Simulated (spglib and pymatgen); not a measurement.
Simulated powder pattern, Fe Kα, λ = 1.93735 Å (kinematic, ideal powder, no thermal factors, no anomalous dispersion; the 14 strongest lines at most, above 1 %, up to 2θ = 90°):

```csv
2θ (°),I/Imax (%)
30.05,15
44.19,72
44.68,100
45.66,29
50.82,21
52.00,29
52.50,44
53.05,9.3
55.07,37
72.08,16
75.68,13
76.08,14
77.04,19
87.37,8.3
```

Pick the candidate that matches the pattern.
A) ErGeRu, Pnma (No. 62), a = 6.9688 Å, b = 4.3800 Å, c = 7.1591 Å, α = β = γ = 90.00°
B) Y(GeRu)2, I4/mmm (No. 139), a = b = 4.2403 Å, c = 9.8294 Å, α = β = γ = 90.00°
C) Eu(GeRu)2, I4/mmm (No. 139), a = b = 4.2887 Å, c = 10.1155 Å, α = β = γ = 90.00°
D) Tb(GeRu)2, I4/mmm (No. 139), a = b = 4.2380 Å, c = 9.8372 Å, α = β = γ = 90.00°

A, ErGeRu, Pnma (No. 62), a = 6.9688 Å, b = 4.3800 Å, c = 7.1591 Å, α = β = γ = 90.00°

Other candidates: Tb(GeRu)2, DFT-relaxed, Materials Project mp-21079; Y(GeRu)2, DFT-relaxed, Materials Project mp-21001; Eu(GeRu)2, DFT-relaxed, Materials Project mp-21417.

The structure is the DFT-relaxed one (GGA, GGA+U or r2SCAN) of Materials Project entry mp-19841. By spglib and pymatgen, symprec 0.01 Å.
